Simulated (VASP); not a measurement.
# ScAgTe2 with rev-vdW-DF2: from relaxation to properties, part 3 of 4

Aim: relax ScAgTe2, then compute properties on the relaxed cell. The cell is invented: it takes the structure of a Materials Project entry for LuAgTe2 (space group 156 there), with some of its atoms replaced by other elements, volume scaled by an estimate. It may not be a known or stable phase.

VASP 6.6.1, plane waves and PAW; the level of theory is named at each step.

So far, gap on the k-mesh (eV): step 2 (rough relaxation of the start cell) 0.560; step 3 (relaxing cell and atoms (rev-vdW-DF2)) 0.515.

### Step 5. Band structure (rev-vdW-DF2)

Level of this step: rev-vdW-DF2; plane waves and PAW (Te, Ag, Sc_sv); invented cell (VASP).

Levels along the symmetry lines show where the bands peak and cross; KPOINTS_OPT computes them in the converged potential.

Contents of INCAR:

```
SYSTEM = ScAgTe2
PREC = Accurate
ENCUT = 400
EDIFF = 1E-06
NELM = 100
ISMEAR = 0
SIGMA = 0.05
LREAL = .FALSE.
ALGO = Normal
GGA = MK
AGGAC = 0
LUSE_VDW = .TRUE.
PARAM1 = 0.1234
PARAM2 = 0.711357
ZAB_VDW = -1.8867
LASPH = .TRUE.
NBANDS = 31
LORBIT = 11
LWAVE = .FALSE.
LCHARG = .FALSE.
KPAR = 2
```

Contents of POSCAR:

```
ScAgTe2
1.0
    4.2483422242      0.0000000000      0.0000000000
   -2.1241711121      3.6791724392      0.0000000000
    0.0000000000      0.0000000000      7.3778988693
Te Ag Sc
2 1 1
Direct
    0.6666666700      0.3333333300      0.8176120679
    0.3333333300      0.6666666700      0.3768556269
    0.3333333300      0.6666666700      0.0106089183
    0.0000000000      0.0000000000      0.5873243768
```

Contents of KPOINTS:

```
Automatic mesh
0
Gamma
6 6 3
0 0 0
```

Contents of KPOINTS_OPT:

```
Line mode
16
Line-mode
Reciprocal
  0.00000000   0.00000000   0.00000000 GAMMA
  0.50000000   0.00000000   0.00000000 M

  0.50000000   0.00000000   0.00000000 M
  0.33333333   0.33333333   0.00000000 K

  0.33333333   0.33333333   0.00000000 K
  0.00000000   0.00000000   0.00000000 GAMMA

  0.00000000   0.00000000   0.00000000 GAMMA
  0.00000000   0.00000000   0.50000000 A

  0.00000000   0.00000000   0.50000000 A
  0.50000000   0.00000000   0.50000000 L

  0.50000000   0.00000000   0.50000000 L
  0.33333333   0.33333333   0.50000000 H

  0.33333333   0.33333333   0.50000000 H
  0.00000000   0.00000000   0.50000000 A

  0.50000000   0.00000000   0.50000000 L
  0.50000000   0.00000000   0.00000000 M

  0.33333333   0.33333333   0.00000000 K
  0.33333333   0.33333333   0.50000000 H
```

The projector-augmented-wave data sets are Te, Ag and Sc_sv (PBE family, release 64).

Launch:

```
mpirun -np 2 vasp_std
```

The program printed:

```text
[... set-up lines as in an earlier step ...]
 entering main loop
       N       E                     dE             d eps       ncg     rms          rms(c)
DAV:   1     0.261447473351E+03    0.26145E+03   -0.12769E+04  1078   0.810E+02
DAV:   2     0.289722623735E+01   -0.25855E+03   -0.24591E+03  1054   0.258E+02
DAV:   3    -0.113011789654E+02   -0.14198E+02   -0.13858E+02  1356   0.659E+01
DAV:   4    -0.118742383632E+02   -0.57306E+00   -0.57200E+00  1410   0.131E+01
DAV:   5    -0.118881831253E+02   -0.13945E-01   -0.13944E-01  1363   0.197E+00    0.888E+00
DAV:   6    -0.994405066754E+01    0.19441E+01   -0.31382E+00  1500   0.186E+01    0.460E+00
DAV:   7    -0.992258302163E+01    0.21468E-01   -0.40824E-01  1141   0.337E+00    0.294E+00
DAV:   8    -0.991412168800E+01    0.84613E-02   -0.46138E-02  1495   0.133E+00    0.852E-01
DAV:   9    -0.991458576823E+01   -0.46408E-03   -0.73232E-03  1391   0.726E-01    0.283E-01
DAV:  10    -0.991470452783E+01   -0.11876E-03   -0.10850E-03  1635   0.277E-01    0.160E-01
DAV:  11    -0.991476509696E+01   -0.60569E-04   -0.34893E-04  1553   0.147E-01    0.595E-02
DAV:  12    -0.991476349457E+01    0.16024E-05   -0.12339E-04  1536   0.110E-01    0.211E-02
DAV:  13    -0.991475702073E+01    0.64738E-05   -0.35617E-05  1494   0.604E-02    0.906E-03
DAV:  14    -0.991475588395E+01    0.11368E-05   -0.24630E-06  1094   0.159E-02    0.277E-03
DAV:  15    -0.991475588334E+01    0.61118E-09   -0.82238E-07   735   0.611E-03
   1 F= -.99147559E+01 E0= -.99147559E+01  d E =-.548709E-11
 Start KPOINTS_OPT (optional k-point list driver)
k-point batch [1-17\144]
       N       E                     dE             ncg
DAV:   1     0.654065605021E+03   -0.72759E+04     1118
DAV:   2    -0.345180475084E+04   -0.41059E+04     1054
DAV:   3    -0.366731133900E+04   -0.21551E+03     1365
DAV:   4    -0.367501542726E+04   -0.77041E+01     1380
DAV:   5    -0.367525004642E+04   -0.23462E+00     1421
DAV:   6    -0.367525991177E+04   -0.98653E-02     1445
DAV:   7    -0.367525999924E+04   -0.87471E-04     1435
DAV:   8    -0.367526000108E+04   -0.18343E-05     1014
DAV:   9    -0.367526000126E+04   -0.18792E-06      807
[...]
k-point batch [137-144\144]
       N       E                     dE             ncg
DAV:   1     0.849649911738E+04   -0.75861E+04      528
DAV:   2     0.654693188653E+04   -0.19496E+04      496
DAV:   3     0.645405447567E+04   -0.92877E+02      609
DAV:   4     0.645056444797E+04   -0.34900E+01      609
DAV:   5     0.645045975166E+04   -0.10470E+00      692
DAV:   6     0.645045685640E+04   -0.28953E-02      632
DAV:   7     0.645045682346E+04   -0.32932E-04      692
DAV:   8     0.645045682290E+04   -0.56762E-06      455
```

Elapsed: 1.8 min, on 2 MPI ranks of Intel Xeon Platinum 8488C (Sapphire Rapids), shared host; peak memory 0.84 GiB; 3.5 min of CPU time.

From OUTCAR (step 5):

```text
   k-points           NKPTS =     17   k-points in BZ     NKDIM =     17   number of bands    NBANDS=     31

   NELECT =      34.0000    total number of electrons

 E-fermi :   5.3227

 k-point     1 :       0.0000    0.0000    0.0000
  band No.  band energies     occupation
    ...
     13       3.1256      2.00000
     14       3.1256      2.00000
     15       4.6930      2.00000
     16       5.1084      2.00000
     17       5.1084      2.00000
     18       5.9583      0.00000
     19       5.9958      0.00000
     20       5.9958      0.00000
     21       7.0188      0.00000
     22       7.8513      0.00000
    ...

Total vdW correction in eV:      6.4580901

  Total        0.0075410      0.0075410      0.0313303      0.0000000      0.0000000      0.0000000
  in kB        0.1047697      0.1047697      0.4352836      0.0000000      0.0000000      0.0000000
  external PRESSURE =       0.2149410 kB  Pullay stress =       0.0000000 kB

 POSITION                                       TOTAL-FORCE (eV/Angst)
 -----------------------------------------------------------------------------------
      2.12417      1.22639      6.03226         0.000000      0.000000     -0.000158
     -0.00000      2.45278      2.78040        -0.000000      0.000000     -0.008422
     -0.00000      2.45278      0.07827         0.000000     -0.000000      0.005890
      0.00000      0.00000      4.33322        -0.000000      0.000000      0.002690
 -----------------------------------------------------------------------------------
    total drift:                                0.000010     -0.000004      0.000345

  FREE ENERGIE OF THE ION-ELECTRON SYSTEM (eV)
  ---------------------------------------------------
  free  energy   TOTEN  =        -9.9147558833 eV

  energy  without entropy=       -9.9147558833  energy(sigma->0) =       -9.91475588

Total vdW correction in eV:      6.4580791

[... 8 parts as in an earlier step ...]

[... 8 further parts left out ...]
```

Spin-orbit coupling is off here; with elements this heavy it splits and shifts levels by tenths of an eV or more.

This step gave:

```
SCF cycles                        : 15
bands                             : 31
Fermi energy                      : 5.323 eV
pressure                          : 0.02149 GPa
least gap on mesh and path        : 0.4259 eV
least direct gap on mesh and path : 0.8497 eV
conduction bottom at k            : 0.5, 0, 0.5
```

Electronic bands along the path, in eV, zero at the valence-band top; v1 is the highest filled band, c1 the lowest empty one:

```tsv
point	v4	v3	v2	v1	c1	c2	c3	c4
Γ	-1.98	-0.42	0.00	0.00	0.85	0.89	0.89	1.91
0.53 of the way	-2.27	-1.93	-1.02	-0.75	0.76	1.27	1.43	2.23
M	-2.67	-2.26	-1.84	-1.60	0.66	1.50	1.55	2.07
0.53 of the way	-2.68	-2.55	-2.05	-1.60	1.07	1.43	1.53	1.83
K	-2.81	-2.45	-2.04	-1.72	1.10	1.52	1.54	1.64
0.53 of the way	-2.38	-2.06	-1.21	-0.61	0.86	1.40	1.41	1.95
Γ	-1.98	-0.42	0.00	0.00	0.85	0.89	0.89	1.91
0.53 of the way	-1.88	-1.55	-0.20	-0.20	0.87	0.87	1.23	2.62
A	-1.78	-1.78	-0.36	-0.36	0.87	0.87	1.31	3.18
0.53 of the way	-2.11	-1.84	-1.58	-1.10	0.69	1.48	1.50	1.93
L	-2.17	-2.10	-1.40	-1.23	0.43	1.49	1.57	2.05
0.53 of the way	-2.46	-2.30	-1.80	-1.47	0.75	1.43	1.49	2.02
H	-2.79	-2.71	-1.80	-1.61	1.07	1.16	1.47	2.15
0.53 of the way	-2.16	-1.76	-1.53	-1.47	1.05	1.13	1.73	1.91
A	-1.78	-1.78	-0.36	-0.36	0.87	0.87	1.31	3.18
jump to L	-2.17	-2.10	-1.40	-1.23	0.43	1.49	1.57	2.05
0.47 of the way	-2.43	-2.01	-1.72	-1.36	0.57	1.50	1.56	2.09
M	-2.67	-2.26	-1.84	-1.60	0.66	1.50	1.55	2.07
jump to K	-2.81	-2.45	-2.04	-1.72	1.10	1.52	1.54	1.64
0.47 of the way	-3.00	-2.17	-2.02	-1.82	1.13	1.28	1.51	1.90
H	-2.79	-2.71	-1.80	-1.61	1.07	1.16	1.47	2.15
```

Of the projections kept (Te, Ag, Sc), the largest for each band there; the rest of the weight can lie on other orbitals:

```tsv
point	v4	v3	v2	v1	c1	c2	c3	c4
Γ	Te 0.49	Te 0.73	Te 0.79	Te 0.79	Sc 0.86	Sc 0.96	Sc 0.96	Te 0.49
M	Ag 0.56	Te 0.50	Te 0.75	Te 0.44	Sc 0.82	Sc 0.99	Sc 0.97	Sc 0.75
K	Te 0.48	Ag 0.46	Te 0.45	Te 0.52	Sc 0.95	Sc 0.79	Sc 0.93	Sc 0.92
Γ	Te 0.49	Te 0.73	Te 0.79	Te 0.79	Sc 0.86	Sc 0.96	Sc 0.96	Te 0.49
A	Sc 0.43	Sc 0.43	Te 0.83	Te 0.83	Sc 0.97	Sc 0.97	Sc 0.85	Te 0.49
L	Te 0.45	Te 0.54	Te 0.64	Te 0.66	Sc 0.87	Sc 0.99	Sc 0.98	Ag 0.42
```

The path lowers the gap by 0.09 eV against the mesh alone, so a band edge lies off the mesh.

### Step 6. Density of states (rev-vdW-DF2)

A density of states needs more k-points than a total energy; ISMEAR = -5 takes tetrahedra, and LORBIT projects the states on the PAW spheres. The mesh is finer than in the run before.

Edit INCAR of step 5 so:

```diff
@@ -5,3 +5,3 @@
 NELM = 100
-ISMEAR = 0
+ISMEAR = -5
 SIGMA = 0.05
@@ -21 +21,2 @@
 KPAR = 2
+NEDOS = 2001
```

POSCAR is that of step 5.

Contents of KPOINTS:

```
Automatic mesh
0
Gamma
9 9 5
0 0 0
```

Launch:

```
mpirun -np 2 vasp_std
```

The program printed:

```text
[... set-up lines as in an earlier step ...]
 entering main loop
       N       E                     dE             d eps       ncg     rms          rms(c)
DAV:   1     0.256501100638E+03    0.25650E+03   -0.12786E+04  3164   0.808E+02
DAV:   2     0.292939231448E+01   -0.25357E+03   -0.23956E+03  3100   0.255E+02
DAV:   3    -0.113308538623E+02   -0.14260E+02   -0.13916E+02  4083   0.658E+01
DAV:   4    -0.118764952302E+02   -0.54564E+00   -0.54470E+00  4176   0.128E+01
DAV:   5    -0.118920489006E+02   -0.15554E-01   -0.15552E-01  3975   0.208E+00    0.888E+00
DAV:   6    -0.995475464107E+01    0.19373E+01   -0.30775E+00  4391   0.186E+01    0.461E+00
DAV:   7    -0.993444232079E+01    0.20312E-01   -0.41237E-01  3518   0.343E+00    0.295E+00
DAV:   8    -0.992587236417E+01    0.85700E-02   -0.46729E-02  4507   0.137E+00    0.876E-01
DAV:   9    -0.992628188470E+01   -0.40952E-03   -0.77060E-03  4215   0.773E-01    0.286E-01
DAV:  10    -0.992636338008E+01   -0.81495E-04   -0.12759E-03  4887   0.314E-01    0.157E-01
DAV:  11    -0.992641569051E+01   -0.52310E-04   -0.36686E-04  4562   0.156E-01    0.633E-02
DAV:  12    -0.992641982093E+01   -0.41304E-05   -0.13084E-04  4523   0.113E-01    0.226E-02
DAV:  13    -0.992641133433E+01    0.84866E-05   -0.40255E-05  4375   0.643E-02    0.885E-03
DAV:  14    -0.992641037363E+01    0.96070E-06   -0.22130E-06  3271   0.151E-02
   1 F= -.99264104E+01 E0= -.99264104E+01  d E =0.000000E+00
```

Wall time 72 s (2 MPI ranks); peak memory 0.95 GiB.

Parts of OUTCAR (step 6):

```text
   k-points           NKPTS =     50   k-points in BZ     NKDIM =     50   number of bands    NBANDS=     31

   NELECT =      34.0000    total number of electrons

 E-fermi :   5.1272

 k-point     1 :       0.0000    0.0000    0.0000
  band No.  band energies     occupation
    ...
     13       3.1256      2.00000
     14       3.1256      2.00000
     15       4.6896      2.00000
     16       5.1055      2.00000
     17       5.1055      2.00000
     18       5.9650      0.00000
     19       6.0030      0.00000
     20       6.0030      0.00000
     21       7.0181      0.00000
     22       7.8548      0.00000
    ...

Total vdW correction in eV:      6.4567914

  Total       -0.0483275     -0.0483275      0.0435498      0.0000000      0.0000000      0.0000000
  in kB       -0.6714335     -0.6714335      0.6050538      0.0000000      0.0000000      0.0000000
  external PRESSURE =      -0.2459377 kB  Pullay stress =       0.0000000 kB

 POSITION                                       TOTAL-FORCE (eV/Angst)
 -----------------------------------------------------------------------------------
      2.12417      1.22639      6.03226        -0.000000      0.000000      0.006975
     -0.00000      2.45278      2.78040        -0.000000      0.000000     -0.012593
     -0.00000      2.45278      0.07827        -0.000000     -0.000000      0.002323
      0.00000      0.00000      4.33322         0.000000      0.000000      0.003295
 -----------------------------------------------------------------------------------
    total drift:                                0.000010     -0.000004      0.000362

  FREE ENERGIE OF THE ION-ELECTRON SYSTEM (eV)
  ---------------------------------------------------
  free  energy   TOTEN  =        -9.9264103736 eV

  energy  without entropy=       -9.9264103736  energy(sigma->0) =       -9.92641037

Total vdW correction in eV:      6.4567573

[... 6 parts as in an earlier step ...]

[... 10 further parts left out ...]
```

Numbers from this step:

```
SCF cycles                     : 14
irreducible k-points           : 50
free energy (TOTEN)            : -9.926 eV
Fermi energy                   : 5.127 eV
pressure                       : -0.02459 GPa
conduction bottom at k         : 0.4444, 0, 0.4
gap on the k-mesh              : 0.4485 eV
least direct gap on the k-mesh : 0.8595 eV
```

The density of states has structure finer than the step of the table below, so its rows give means over 0.5 eV, whole bins alone (the curve runs from -12.0 to 4.59 eV). Peaks (eV: height): total -4.58: 14.9, -4.28: 10.1, -4.08: 15.7, 1.50: 10.8; Ag d -5.08: 2.88, -4.58: 10.4, -4.28: 7.48, -4.08: 12.6; Sc d 0.90: 4.88, 1.50: 8.25, 2.00: 3.19, 2.50: 2.98; Te p -5.08: 1.14, -4.58: 1.39, -1.89: 1.94, -1.49: 1.66; Ag s -3.79: 0.309, 0.90: 0.166, 2.00: 0.404, 3.60: 0.199.

States under -12.0 eV and over 4.6 eV are left out. Table of density of states by energy, zero at the valence-band top; means over each step; 7 of 9 lines; values in states/eV/cell:

```tsv
energy (eV)	total	Ag d	Sc d	Te p	Ag s	Ag p	Te s
-11.5	1.99	0.0238	0.00544	0.00291	0.0244	0.0131	1.24
-11.0	3.33	0.0505	0.0213	0.00216	0.0184	0.0219	2.17
-10.5	2.34	0.0236	0.0229	0.00105	0.0108	0.00998	1.42
-10.0	0	0	0	0	0	0	0
-9.5	0	0	0	0	0	0	0
-9.0	0	0	0	0	0	0	0
-8.5	0	0	0	0	0	0	0
-8.0	0	0	0	0	0	0	0
-7.5	0	0	0	0	0	0	0
-7.0	0	0	0	0	0	0	0
-6.5	0	0	0	0	0	0	0
-6.0	0	0	0	0	0	0	0
-5.5	0.610	0.204	0.00549	0.115	0.0267	0.00365	0.00200
-5.0	4.47	2.13	0.0344	0.697	0.101	0.0286	0.0165
-4.5	9.69	6.70	0.0802	0.890	0.0967	0.0256	0.0232
-4.0	8.33	5.89	0.0948	0.594	0.144	0.0288	0.0305
-3.5	2.23	0.700	0.0716	0.439	0.0682	0.0213	0.0254
-3.0	2.49	0.574	0.107	0.571	0.0314	0.0396	0.0340
-2.5	3.92	0.674	0.282	1.03	0.0715	0.0729	0.0371
-2.0	4.99	0.576	0.631	1.53	0.0424	0.0857	0.0234
-1.5	4.41	0.620	0.415	1.42	0.0297	0.0787	0.0215
-1.0	2.06	0.259	0.164	0.722	0.0163	0.0401	0.0102
-0.5	0.822	0.0914	0.0516	0.329	0.00371	0.0161	0.00195
0.0	0.0635	0.00670	0.00259	0.0283	4.9e-5	9.5e-4	3.7e-5
0.5	0.921	0.0169	0.539	0.0276	0.0202	0.00299	0.00419
1.0	4.24	0.0513	2.72	0.132	0.0895	0.0103	0.0261
1.5	6.93	0.0423	5.02	0.216	0.0976	0.0258	0.0422
2.0	3.67	0.0305	1.91	0.223	0.219	0.0519	0.0959
2.5	3.62	0.0369	2.00	0.312	0.0390	0.105	0.0798
3.0	1.60	0.0207	0.654	0.168	0.0594	0.0503	0.0525
3.5	2.53	0.0323	0.501	0.238	0.174	0.111	0.0977
4.0	1.48	0.0293	0.200	0.143	0.0728	0.0785	0.0626
```

The gap on this mesh is 0.45 eV. In the top eV of the valence band the largest shares in the PAW spheres are Te p 38 %, Ag d 12 % and Sc d 7 %; in the lowest eV of the conduction band, Sc d 65 %. The rest lies in smaller channels or between the spheres.

(Continued in part 4 of 4.)

[Lines on the potential files, build, host, timing and source positions are cut from VASP's logs without a mark.]

[Logs are printed without paths, hosts, clocks, repeated set-up lines and the standing remarks that a program may print on its own settings, such as how far it seeks lower states.]

[Hosts, paths, dates, database ids (printed as entryN), source tags and the programs' standing remarks are cut or masked in the printed files.]

[A measured line is paired with the nearest computed mode of its activity, which favours agreement.]

[In band tables of VASP the shares of atoms and orbitals are scaled to a sum of 1 inside the atoms' spheres.]
